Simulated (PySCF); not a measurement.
Gas-phase reaction: SnCl4 ⇌ SnCl2 + Cl2

Energies from PySCF, thermal terms from the rigid-rotor harmonic-oscillator model, ideal gas at 1 bar. † marks an energy on the PBE0/def2-TZVP geometry and frequencies; other levels use their own. MP2 and CCSD(T) freeze the core. All species are closed-shell singlets. Sn: scalar-relativistic def2 core potential, no spin-orbit coupling. MP2 isn't extrapolated to the basis-set limit. CCSD(T) isn't extrapolated to the basis-set limit.

| level | ΔH°(298 K), kJ |
|---|---|
| BLYP/def2-TZVP† | (withheld) |
| CCSD(T)/def2-TZVPP† | 292 |
| MP2/def2-SVP† | 341 |
| PBE0/def2-TZVP | (withheld) |
| r2SCAN/def2-TZVP† | (withheld) |
| ωB97M-V/def2-TZVP† | 285 |

Q: Complete the blanks.

A: 
- BLYP/def2-TZVP†, ΔH°(298 K), kJ: 210
- PBE0/def2-TZVP, ΔH°(298 K), kJ: 273
- r2SCAN/def2-TZVP†, ΔH°(298 K), kJ: 287
